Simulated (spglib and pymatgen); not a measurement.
Simulated powder pattern, Co Kα, λ = 1.79026 Å (kinematic, ideal powder, no thermal factors, no anomalous dispersion; the 14 strongest lines at most, above 1 %, up to 2θ = 90°):

```csv
2θ (°),I/Imax (%)
24.21,8.4
28.51,5.4
37.74,79
42.60,34
46.99,8.0
48.46,9.8
49.60,59
52.06,100
59.00,14
74.76,23
75.46,15
77.98,6.0
80.61,16
85.01,25
```

Pick the candidate that matches the pattern.
A) Dy6Ni2Sn, Immm (No. 71), a = 9.2980 Å, b = 9.6661 Å, c = 10.1705 Å, α = β = γ = 90.00°
B) DyGa2Ni3, P-62m (No. 189), a = b = 8.6993 Å, c = 4.0336 Å, α = β = 90.00°, γ = 120.00°
C) DyGa3Ni2, P6/mmm (No. 191), a = b = 8.9073 Å, c = 4.0243 Å, α = β = 90.00°, γ = 120.00°
D) Dy3Ni13B2, P6/mmm (No. 191), a = b = 4.9283 Å, c = 10.9064 Å, α = β = 90.00°, γ = 120.00°

D, Dy3Ni13B2, P6/mmm (No. 191), a = b = 4.9283 Å, c = 10.9064 Å, α = β = 90.00°, γ = 120.00°

Other candidates: DyGa3Ni2, DFT-relaxed, Materials Project mp-542992; Dy6Ni2Sn, DFT-relaxed, Materials Project mp-1106355; DyGa2Ni3, DFT-relaxed, Materials Project mp-1225918.

The structure is the DFT-relaxed one (GGA, GGA+U or r2SCAN) of Materials Project entry mp-542729. Worked out with spglib and pymatgen to 0.01 Å.
